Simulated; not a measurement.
# Deformation potentials of KBaLaWO6 (F-43m) by GW, part 2 of 4

Wanted: gap changes of KBaLaWO6 (F-43m) under several strains (per length; ions relaxed at each).

A semilocal functional, HSE06 and G0W0, plane waves, PAW. Known limits of the many-body steps: not at the basis limit; f levels unsure; no spin-orbit coupling.

So far. Step 3 (Unstrained: PBE): The gap is indirect, with the least direct gap 0.03 eV higher. Step 4 (Unstrained: G0W0): The gap on the mesh goes from 2.54 eV to 3.73 eV, a correction of +1.19 eV. Between the two edge states, bare exchange in place of the xc potential would open the gap by 10.05 eV, and correlation takes back 8.86 eV.

### 5. Unstrained: HSE06

HSE06 mixes in a quarter of exact exchange at short range. Exchange couples all pairs of k points, which makes a full band path dear, so levels are read on the mesh and at chosen points.

This step: DFT, HSE06, plane waves, PAW; PAW set soft_1.

Contents of input.yaml:

```yaml
crystal:
  lattice:
    - [0.0, 4.34454689, 4.34454689]
    - [4.34454689, 0.0, 4.34454689]
    - [4.34454689, 4.34454689, 0.0]
  atoms:
    - { symbol: K, position: [0.25, 0.25, 0.25] }
    - { symbol: Ba, position: [0.75, 0.75, 0.75] }
    - { symbol: La, position: [0.0, 0.0, 0.0] }
    - { symbol: W, position: [0.5, 0.5, 0.5] }
    - { symbol: O, position: [0.7239702255, 0.2760297745, 0.2760297745] }
    - { symbol: O, position: [0.2760297745, 0.7239702255, 0.7239702255] }
    - { symbol: O, position: [0.7239702255, 0.7239702255, 0.2760297745] }
    - { symbol: O, position: [0.2760297745, 0.2760297745, 0.7239702255] }
    - { symbol: O, position: [0.2760297745, 0.7239702255, 0.2760297745] }
    - { symbol: O, position: [0.7239702255, 0.2760297745, 0.7239702255] }
kpoints:
  mp_grid: { grid: [4, 4, 4] }
  band_path:
    path:
      - [0.0, 0.0, 0.0]
      - [-0.5, -0.5, 0.0]
      - [-0.375, -0.375, 0.25]
      - [-0.375, 0.0, 0.375]
      - [0.0, 0.0, 0.5]
      - [-0.5, -0.25, 0.25]
    npoints: 1
hamiltonian:
  xc: hse06
  pseudopotentials: { kind: paw, paw: { folder: soft_1 } }
scf:
  occupations: { method: fixed }
  n_extra_bands: 7
output:
  eigenvalues: true
```

On the command line:

```console
dft run input.yaml --threads 2 --pin off --max-ram 92160MiB --backend cuda --events-out ev --progress --plain --runs-dir out --devices 1 --max-vram 13GiB
```

Numbers of over 12 decimals in the logs are rounded to 6 here.

The program printed:

```text
[...]
GPUs: using 1 of 1 available (devices: 1).
[...]
davidson cushion auto → on  (no smearing: the cushion is to keep the highest requested band from converging to the state above it; pin scf.eigensolver.cushion to override)
[...]
GPU FFT provider: cuFFT
GPU libraries: cuBLAS 13.8.2, cuFFT 12.4.0, cuSOLVER 12.3.4
Crystal: 10 atoms, lattice volume = 164.007 Å³
Basis set: ecut = 420 eV, 3143 PW (Γ)
Bands: 47, of which v1, the nominal top of the filled ones, is band 40 counted from 1 (39 counted from 0)
Symmetry: 24 space group operations
[...]
k-points: 8 of 64 (time reversal used)
[...]
GPU buffer pool allocated for 91125 grid points (all kernels)
[...]
SCF iter   1: F=—  HF=-27549.301405 eV  |F-HF|=—  |Δ(HF+E_count)|=         —  Δρ=9.60e-2  dr2=5.05e1  ethr=1.00e-1  ⟨swp⟩=3.1  Hψ=1100  notcnv=0
[...]
hybrid SCF converged: 2 outer / 14 inner (+9 warm-up), last move |dexx| = 2.74e-6 eV, tail = 4.18e-8 eV
Stability not checked: this state was not tested for a lower state beside it, because the functional holds exact exchange (a hybrid, or Hartree-Fock), whose exchange loop this test does not read (fock_operator; see scf.lower_state_search)
Free energy (F): -27549.611049 eV
Frozen-core exchange: fock
[...]
Internal energy: -27549.611049 eV  (E = F + TS)
E sigma→0 (E₀):  -27549.611049 eV
Fermi energy:    6.806670 eV
[...]
--- Band table (eV; the first three rows and the last of 8) ---
  k-point 0: bands = [... 36 lower, 6.2016, 6.8067, 6.8067, 6.8067, 10.7985, 10.7985, 10.7985, 13.2892, ... 3 higher]
  k-point 1: bands = [... 36 lower, 5.9033, 6.6301, 6.6301, 6.6791, 11.1556, 11.2282, 11.2282, 13.8127, ... 3 higher]
  k-point 2: bands = [... 36 lower, 6.0007, 6.4404, 6.4404, 6.5063, 11.6248, 11.6760, 11.6760, 13.8480, ... 3 higher]
  k-point 7: bands = [... 36 lower, 6.0715, 6.1298, 6.4484, 6.5544, 11.4503, 11.4966, 12.1723, 14.1361, ... 3 higher]
```

The job ended after 45 s (1 × NVIDIA H100 80GB HBM3 (shared by 6 runs) with 2 threads of AMD EPYC 7R13 (Zen 3), shared host; peak memory 1.5 GiB).

This step gave:

```yaml
gap: 3.841 eV
valence_top_at: Γ
conduction_bottom_at: X
least_direct_gap: 3.871 eV
exact_exchange_fraction: 0.25
```

The gap stands +1.30 eV against PBE.

### 6. Hydrostatic -1.5 %: relaxing the ions

This step: DFT, PBE, plane waves, PAW; PAW set soft_1.

The cell differs from the one that the last finished run ended in (a 6.144 → 6.052 Å, b 6.144 → 6.052 Å, c 6.144 → 6.052 Å).

Contents of input.yaml:

```yaml
crystal:
  lattice:
    - [0.0, 4.2793786866, 4.2793786866]
    - [4.2793786866, 0.0, 4.2793786866]
    - [4.2793786866, 4.2793786866, 0.0]
  atoms:
    - { symbol: K, position: [0.25, 0.25, 0.25] }
    - { symbol: Ba, position: [0.75, 0.75, 0.75] }
    - { symbol: La, position: [0.0, 0.0, 0.0] }
    - { symbol: W, position: [0.5, 0.5, 0.5] }
    - { symbol: O, position: [0.7239702255, 0.2760297745, 0.2760297745] }
    - { symbol: O, position: [0.2760297745, 0.7239702255, 0.7239702255] }
    - { symbol: O, position: [0.7239702255, 0.7239702255, 0.2760297745] }
    - { symbol: O, position: [0.2760297745, 0.2760297745, 0.7239702255] }
    - { symbol: O, position: [0.2760297745, 0.7239702255, 0.2760297745] }
    - { symbol: O, position: [0.7239702255, 0.2760297745, 0.7239702255] }
kpoints:
  mp_grid: { grid: [4, 4, 4] }
hamiltonian:
  xc: pbe
  pseudopotentials: { kind: paw, paw: { folder: soft_1 } }
scf:
  occupations: { method: fermi_dirac, width: 0.02 }
relax:
  f_tol: 0.01
```

The program printed:

```text
GPUs: using 1 of 1 available (devices: 1).
[...]
GPU FFT provider: cuFFT
GPU libraries: cuBLAS 13.8.2, cuFFT 12.4.0, cuSOLVER 12.3.4
Crystal: 10 atoms, lattice volume = 156.737 Å³
Basis set: ecut = 420 eV, 3119 PW (Γ), exchange–correlation on 90×90×90 points (8 copies of the dense FFT grid, shifted against one another)
Bands: 50, of which v1, the nominal top of the filled ones, is band 40 counted from 1 (39 counted from 0)
[...]
- { symbol: Ba, position: [0.750000, 0.750000, 0.750000] }
    - { symbol: La, position: [-1.3681172338766056e-19, 0, 0] }
    - { symbol: W, position: [0.500000, 0.500000, 0.500000] }
    - { symbol: O, position: [0.725330, 0.274670, 0.274670] }
    - { symbol: O, position: [0.274670, 0.725330, 0.725330] }
    - { symbol: O, position: [0.725330, 0.725330, 0.274670] }
    - { symbol: O, position: [0.274670, 0.274670, 0.725330] }
    - { symbol: O, position: [0.274670, 0.725330, 0.274670] }
    - { symbol: O, position: [0.725330, 0.274670, 0.725330] }
[key lines of the parts left out:]
SCF converged after 3 iterations
Free energy (F): -27540.133274 eV
Fermi energy:    9.660991 eV
```

It took 14 s on 1 × NVIDIA H100 80GB HBM3 (shared by 6 runs) with 2 threads; peak memory 1 GiB; 10 s of CPU time.

Relaxation path:

```
step  energy less that of the first step (eV)  largest force component (eV/Å)
   1                                   0.0000                          0.5126
   2                                  -0.0162                          0.1529
   3                                  -0.0178                          0.0009
   4                                  -0.0178                          0.0008
```

The run keeps the 24 symmetry operations that it works with, so distortions that break them were not tested.

The atoms that moved most (Å):

```
atom      dx      dy      dz  length
  O8   0.000   0.000  -0.012   0.012
  O5  -0.012   0.000   0.000   0.012
  O9   0.000  -0.012   0.000   0.012
  O6   0.012   0.000   0.000   0.012
 O10   0.000   0.012   0.000   0.012
  O7   0.000   0.000   0.012   0.012
```

### 7. Hydrostatic -1.5 %: PBE

Contents of input.yaml:

```yaml
crystal:
  lattice:
    - [0.0, 4.2793786866, 4.2793786866]
    - [4.2793786866, 0.0, 4.2793786866]
    - [4.2793786866, 4.2793786866, 0.0]
  atoms:
    - { symbol: K, position: [0.25, 0.25, 0.25] }
    - { symbol: Ba, position: [0.75, 0.75, 0.75] }
    - { symbol: La, position: [0.0, 0.0, 0.0] }
    - { symbol: W, position: [0.5, 0.5, 0.5] }
    - { symbol: O, position: [0.7253298595, 0.2746701405, 0.2746701405] }
    - { symbol: O, position: [0.2746701405, 0.7253298595, 0.7253298595] }
    - { symbol: O, position: [0.7253298595, 0.7253298595, 0.2746701405] }
    - { symbol: O, position: [0.2746701405, 0.2746701405, 0.7253298595] }
    - { symbol: O, position: [0.2746701405, 0.7253298595, 0.2746701405] }
    - { symbol: O, position: [0.7253298595, 0.2746701405, 0.7253298595] }
kpoints:
  mp_grid: { grid: [6, 6, 6] }
  band_path:
    path:
      - [0.0, 0.0, 0.0]
      - [-0.5, -0.5, 0.0]
      - [-0.375, -0.375, 0.25]
      - [-0.375, 0.0, 0.375]
      - [0.0, 0.0, 0.5]
      - [-0.5, -0.25, 0.25]
    npoints: 1
hamiltonian:
  xc: pbe
  pseudopotentials: { kind: paw, paw: { folder: soft_1 } }
scf:
  occupations: { method: fermi_dirac, width: 0.02 }
  n_extra_bands: 7
output:
  eigenvalues: true
  forces: true
  stress: true
```

The program printed:

```text
[...]
GPUs: using 1 of 1 available (devices: 1).
[...]
GPU FFT provider: cuFFT
GPU libraries: cuBLAS 13.8.2, cuFFT 12.4.0, cuSOLVER 12.3.4
Crystal: 10 atoms, lattice volume = 156.737 Å³
Basis set: ecut = 420 eV, 3119 PW (Γ), exchange–correlation on 90×90×90 points (8 copies of the dense FFT grid, shifted against one another)
[...]
k-point 0: bands = [... 36 lower, 7.8453, 8.3370, 8.3370, 8.3370, 11.1315, 11.1315, 11.1315, 13.6586, ... 3 higher]
  k-point 1: bands = [... 36 lower, 7.6419, 8.2522, 8.2522, 8.2753, 11.2904, 11.3371, 11.3371, 13.7954, ... 3 higher]
  k-point 2: bands = [... 36 lower, 7.4469, 8.0686, 8.0686, 8.1281, 11.6764, 11.7217, 11.7217, 13.7552, ... 3 higher]
  k-point 15: bands = [... 36 lower, 7.5938, 7.8625, 7.9795, 8.2164, 11.3874, 12.1171, 12.4529, 13.7964, ... 3 higher]
[key lines of the parts left out:]
SCF converged after 10 iterations
Free energy (F): -27540.133708 eV
Fermi energy:    9.663551 eV
P = ⅓ Tr σ = 3.9766 GPa (39.766 kbar)
```

Elapsed: 12 s, on 1 × NVIDIA H100 80GB HBM3 (shared by 6 runs) with 2 threads; peak memory 1 GiB.

This step gave:

| Item | Value |
| --- | --- |
| pressure | 3.977 GPa |
| gap | 2.635 eV |
| valence top at | Γ |
| conduction bottom at | X |
| least direct gap | 2.667 eV |

The gap is indirect, with the least direct gap 0.03 eV higher.

### 8. Hydrostatic -1.5 %: G0W0

This step: G0W0 on PBE, plane waves, PAW; PAW set soft_1.

input.yaml, the sections that differ from step 7:

```yaml
kpoints:
  mp_grid: { grid: [4, 4, 4] }
scf:
  occupations: { method: fixed }
gw:
  n_empty_bands: 616
  ecut_chi: 140
  qp_bands: [v3, c3]
  qp_kpoints: band_edges
  screening: { model: contour_deformation }
# crystal, hamiltonian: as in step 7
# output: removed
```

The program printed:

```text
GPUs: using 1 of 1 available (devices: 1).
[...]
GPU FFT provider: cuFFT
GPU libraries: cuBLAS 13.8.2, cuFFT 12.4.0, cuSOLVER 12.3.4
Crystal: 10 atoms, lattice volume = 156.737 Å³
Basis set: ecut = 420 eV, 3119 PW (Γ)
Bands: 50, of which v1, the nominal top of the filled ones, is band 40 counted from 1 (39 counted from 0)
Symmetry: 24 space group operations
[...]
k-points: 8 of 64 (time reversal used)
[...]
1    39      8.1624   -25.2252     4.4769   -20.1727  0.7283     7.5808     7.5868  root
[...]
7    40      8.1410   -25.6315     4.3871   -20.6589  0.7351     7.5495     7.5554  root
     7    41     11.7383   -14.4753    -4.4941   -19.8433  0.7790    12.6222    12.6122  root
     7    42     11.7924   -14.8373    -4.4398   -20.1838  0.7761    12.7099    12.6991  root
     7    43     12.4521   -16.5415    -4.5658   -22.0552  0.7573    13.4144    13.4000  root
[key lines of the parts left out:]
SCF converged after 10 iterations
Free energy (F): -27540.133311 eV
Fermi energy:    8.337158 eV
```

The job ended after 35 s (1 × NVIDIA H100 80GB HBM3 (shared by 6 runs) with 2 threads; peak memory 2.1 GiB).

This step gave:

* bands summed: 656
* RPA ε∞ on this mesh (eigenvalues): 4.413, 4.413, 4.413
* plane waves in the screening matrix: 609
* G0W0 gap on the mesh: 3.855 eV
* k of the valence top: 0, 0, 0
* k of the conduction bottom: 0, -0.5, -0.5
* starting gap on the mesh: 2.634 eV
* least direct G0W0 gap on the computed points: 3.896 eV

The gap on the mesh goes from 2.63 eV to 3.86 eV, a correction of +1.22 eV. Between the two edge states, bare exchange in place of the xc potential would open the gap by 10.09 eV, and correlation takes back 8.87 eV.

### 9. Hydrostatic -1.5 %: HSE06

This step: DFT, HSE06, plane waves, PAW; PAW set soft_1.

Changes to input.yaml since step 8:

```diff
@@ -18,4 +18,13 @@
   mp_grid: { grid: [4, 4, 4] }
+  band_path:
+    path:
+      - [0.0, 0.0, 0.0]
+      - [-0.5, -0.5, 0.0]
+      - [-0.375, -0.375, 0.25]
+      - [-0.375, 0.0, 0.375]
+      - [0.0, 0.0, 0.5]
+      - [-0.5, -0.25, 0.25]
+    npoints: 1
 hamiltonian:
-  xc: pbe
+  xc: hse06
   pseudopotentials: { kind: paw, paw: { folder: soft_1 } }
@@ -23,7 +32,8 @@
   occupations: { method: fixed }
-gw:
-  n_empty_bands: 616
-  ecut_chi: 140
-  qp_bands: [v3, c3]
-  qp_kpoints: band_edges
-  screening: { model: contour_deformation }
+  n_extra_bands: 7
+output:
+  eigenvalues: true
+  write_density: true
+  write_potential: true
+  elf: true
+  volumetric_format: npy
```

The program printed:

```text
[...]
GPUs: using 1 of 1 available (devices: 1).
[...]
GPU FFT provider: cuFFT
GPU libraries: cuBLAS 13.8.2, cuFFT 12.4.0, cuSOLVER 12.3.4
Crystal: 10 atoms, lattice volume = 156.737 Å³
Basis set: ecut = 420 eV, 3119 PW (Γ)
Bands: 47, of which v1, the nominal top of the filled ones, is band 40 counted from 1 (39 counted from 0)
Symmetry: 24 space group operations
[...]
k-points: 8 of 64 (time reversal used)
[...]
Fermi energy:    7.305592 eV
[...]
--- Band table (eV; the first three rows and the last of 8) ---
  k-point 0: bands = [... 36 lower, 6.7597, 7.3056, 7.3056, 7.3056, 11.4067, 11.4067, 11.4067, 14.1388, ... 3 higher]
  k-point 1: bands = [... 36 lower, 6.3951, 7.1237, 7.1237, 7.1669, 11.7928, 11.8605, 11.8605, 14.6185, ... 3 higher]
  k-point 2: bands = [... 36 lower, 6.4645, 6.9237, 6.9237, 6.9760, 12.3002, 12.3273, 12.3273, 14.6311, ... 3 higher]
  k-point 7: bands = [... 36 lower, 6.6286, 6.7084, 6.9919, 7.0866, 12.1033, 12.1534, 12.8667, 14.9660, ... 3 higher]
[key lines of the parts left out:]
Free energy (F): -27549.710114 eV
```

Run time: 45 s. Hardware: 1 × NVIDIA H100 80GB HBM3 (shared by 6 runs) with 2 threads; peak memory 1.4 GiB; 63 s of CPU time.

This step gave:

```
gap                  : 3.952 eV
valence top at       : Γ
conduction bottom at : X
least direct gap     : 3.985 eV
```

The gap stands +1.32 eV against PBE.

### 10. Hydrostatic +0.5 %: relaxing the ions

This step: DFT, PBE, plane waves, PAW; PAW set soft_1.

The cell differs from the one that the last finished run ended in (a 6.052 → 6.175 Å, b 6.052 → 6.175 Å, c 6.052 → 6.175 Å).

Contents of input.yaml:

```yaml
crystal:
  lattice:
    - [0.0, 4.3662696244, 4.3662696244]
    - [4.3662696244, 0.0, 4.3662696244]
    - [4.3662696244, 4.3662696244, 0.0]
  atoms:
    - { symbol: K, position: [0.25, 0.25, 0.25] }
    - { symbol: Ba, position: [0.75, 0.75, 0.75] }
    - { symbol: La, position: [0.0, 0.0, 0.0] }
    - { symbol: W, position: [0.5, 0.5, 0.5] }
    - { symbol: O, position: [0.7239702255, 0.2760297745, 0.2760297745] }
    - { symbol: O, position: [0.2760297745, 0.7239702255, 0.7239702255] }
    - { symbol: O, position: [0.7239702255, 0.7239702255, 0.2760297745] }
    - { symbol: O, position: [0.2760297745, 0.2760297745, 0.7239702255] }
    - { symbol: O, position: [0.2760297745, 0.7239702255, 0.2760297745] }
    - { symbol: O, position: [0.7239702255, 0.2760297745, 0.7239702255] }
kpoints:
  mp_grid: { grid: [4, 4, 4] }
hamiltonian:
  xc: pbe
  pseudopotentials: { kind: paw, paw: { folder: soft_1 } }
scf:
  occupations: { method: fermi_dirac, width: 0.02 }
relax:
  f_tol: 0.01
```

The program printed:

```text
GPUs: using 1 of 1 available (devices: 1).
[...]
GPU FFT provider: cuFFT
GPU libraries: cuBLAS 13.8.2, cuFFT 12.4.0, cuSOLVER 12.3.4
Crystal: 10 atoms, lattice volume = 166.480 Å³
Basis set: ecut = 420 eV, 3287 PW (Γ), exchange–correlation on 90×90×90 points (8 copies of the dense FFT grid, shifted against one another)
Bands: 50, of which v1, the nominal top of the filled ones, is band 40 counted from 1 (39 counted from 0)
[...]
- { symbol: Ba, position: [0.750000, 0.750000, 0.750000] }
    - { symbol: La, position: [0, 0, 0] }
    - { symbol: W, position: [0.5, 0.5, 0.5] }
    - { symbol: O, position: [0.723498, 0.276502, 0.276502] }
    - { symbol: O, position: [0.276502, 0.723498, 0.723498] }
    - { symbol: O, position: [0.723498, 0.723498, 0.276502] }
    - { symbol: O, position: [0.276502, 0.276502, 0.723498] }
    - { symbol: O, position: [0.276502, 0.723498, 0.276502] }
    - { symbol: O, position: [0.723498, 0.276502, 0.723498] }
[key lines of the parts left out:]
SCF converged after 2 iterations
Free energy (F): -27540.140934 eV
Fermi energy:    8.926623 eV
```

It took 14 s on 1 × NVIDIA H100 80GB HBM3 (shared by 6 runs) with 2 threads; peak memory 1 GiB.

Hardly anything moved in the relaxation; the energy changed by under 0.2 meV an atom.

### 11. Hydrostatic +0.5 %: PBE

Contents of input.yaml:

```yaml
crystal:
  lattice:
    - [0.0, 4.3662696244, 4.3662696244]
    - [4.3662696244, 0.0, 4.3662696244]
    - [4.3662696244, 4.3662696244, 0.0]
  atoms:
    - { symbol: K, position: [0.25, 0.25, 0.25] }
    - { symbol: Ba, position: [0.75, 0.75, 0.75] }
    - { symbol: La, position: [0.0, 0.0, 0.0] }
    - { symbol: W, position: [0.5, 0.5, 0.5] }
    - { symbol: O, position: [0.7234981487, 0.2765018513, 0.2765018513] }
    - { symbol: O, position: [0.2765018513, 0.7234981487, 0.7234981487] }
    - { symbol: O, position: [0.7234981487, 0.7234981487, 0.2765018513] }
    - { symbol: O, position: [0.2765018513, 0.2765018513, 0.7234981487] }
    - { symbol: O, position: [0.2765018513, 0.7234981487, 0.2765018513] }
    - { symbol: O, position: [0.7234981487, 0.2765018513, 0.7234981487] }
kpoints:
  mp_grid: { grid: [6, 6, 6] }
  band_path:
    path:
      - [0.0, 0.0, 0.0]
      - [-0.5, -0.5, 0.0]
      - [-0.375, -0.375, 0.25]
      - [-0.375, 0.0, 0.375]
      - [0.0, 0.0, 0.5]
      - [-0.5, -0.25, 0.25]
    npoints: 1
hamiltonian:
  xc: pbe
  pseudopotentials: { kind: paw, paw: { folder: soft_1 } }
scf:
  occupations: { method: fermi_dirac, width: 0.02 }
  n_extra_bands: 7
output:
  eigenvalues: true
  forces: true
  stress: true
```

The program printed:

```text
[...]
GPUs: using 1 of 1 available (devices: 1).
[...]
GPU FFT provider: cuFFT
GPU libraries: cuBLAS 13.8.2, cuFFT 12.4.0, cuSOLVER 12.3.4
Crystal: 10 atoms, lattice volume = 166.480 Å³
Basis set: ecut = 420 eV, 3287 PW (Γ), exchange–correlation on 90×90×90 points (8 copies of the dense FFT grid, shifted against one another)
[...]
k-point 0: bands = [... 36 lower, 7.0826, 7.6632, 7.6632, 7.6632, 10.3369, 10.3369, 10.3369, 12.5435, ... 3 higher]
  k-point 1: bands = [... 36 lower, 6.9271, 7.5804, 7.5804, 7.6078, 10.4786, 10.5257, 10.5257, 12.5742, ... 3 higher]
  k-point 2: bands = [... 36 lower, 6.8279, 7.4084, 7.4084, 7.4768, 10.8217, 10.8810, 10.8810, 12.5485, ... 3 higher]
  k-point 15: bands = [... 36 lower, 6.9149, 7.0561, 7.1814, 7.5257, 10.5602, 11.2387, 11.5544, 12.5690, ... 3 higher]
[key lines of the parts left out:]
SCF converged after 11 iterations
Free energy (F): -27540.141252 eV
Fermi energy:    8.929429 eV
P = ⅓ Tr σ = -3.3113 GPa (-33.113 kbar)
```

Wall time 10 s (1 × NVIDIA H100 80GB HBM3 (shared by 6 runs) with 2 threads); peak memory 1 GiB.

This step gave:

```yaml
pressure: -3.311 GPa
gap: 2.512 eV
valence_top_at: Γ
conduction_bottom_at: X
least_direct_gap: 2.542 eV
```

The gap is indirect, with the least direct gap 0.03 eV higher.

[end of part 2 of 4]

[Paths, hosts, dates, memory and timing lines, banners, echoed tables and standing remarks are left out of the program output.]

[Logs are printed without paths, hosts, clocks, repeated set-up lines and the standing remarks that a program may print on its own settings, such as how far it seeks lower states.]

[Runs of the session that timed out or met a known fault of the program may be left out.]

[Cells called generated may have been cut or substituted from an entry of the Crystallography Open Database or the Materials Project.]

[Hosts, paths, dates, database ids (printed as entryN), source tags and the programs' standing remarks are cut or masked in the printed files.]
